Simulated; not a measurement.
## Several settings converged on ZrC (I4mm, 2 atoms in the cell)

```xyz
2
Lattice="0.0000 2.3571 2.3571 2.3571 0.0000 2.3571 2.3571 2.3571 0.0000" Properties=species:S:1:pos:R:3 pbc="T T T"
Zr     0.0000     0.0000     0.0500
C      2.3571     2.3571     2.3571
```

Base method: PBE (plane waves, PAW).

Base settings: basis.ecutwfc = 420 eV; kpoints.mp_grid.grid = 12 12 12; hamiltonian.xc = pbe; hamiltonian.pseudopotentials = {kind: paw} (the program's default PAW files); scf.occupations.method = fermi_dirac; scf.occupations.width = 0.1 eV.

**The width of Gaussian smearing**

In this ladder: kpoints.mp_grid.grid = 20 20 20; scf.occupations.method = gaussian.

Narrow widths need finer meshes than wide ones, so the last steps can hold mesh noise.

| scf.occupations.width | free energy less the last step's (meV/atom) | energy extrapolated to zero width less the last step's (meV/atom) |
|---|---|---|
| 1 eV | -46.81 | 8.53 |
| 0.5 eV | -9.80 | 0.79 |
| 0.3 eV | -3.27 | 0.13 |
| 0.2 eV | -1.37 | 0.04 |
| 0.1 eV | -0.26 | 0.02 |
| 0.05 eV | 0.00 | 0.00 |

Widest scf.occupations.width that holds the energy extrapolated to zero width within 1 meV/atom of the last step, with all finer ones: 0.5 eV; the step before is off by 8.5 meV/atom.

Widest scf.occupations.width that holds the free energy within 1 meV/atom of the last step, with all finer ones: 0.1 eV; the step before is off by 1.4 meV/atom.

The extrapolation to zero width removes most of the smearing's effect on the energy.

**The width of cold smearing**

In this ladder: kpoints.mp_grid.grid = 20 20 20; scf.occupations.method = cold.

Narrow widths need finer meshes than wide ones, so the last steps can hold mesh noise.

| scf.occupations.width | free energy less the last step's (meV/atom) |
|---|---|
| 0.5 eV | 1.96 |
| 0.3 eV | 0.22 |
| 0.2 eV | -0.01 |
| 0.1 eV | 0.00 |
| 0.05 eV | 0.00 |

Widest scf.occupations.width that holds the free energy within 1 meV/atom of the last step, with all finer ones: 0.3 eV; the step before is off by 2.0 meV/atom.

On the base run: the starting cell has typed, rounded lattice constants, without a prior relaxation at this level. Its lattice was rescaled by up to half a per cent. One atom was moved a little off its site on purpose.

Keys are those of the program.
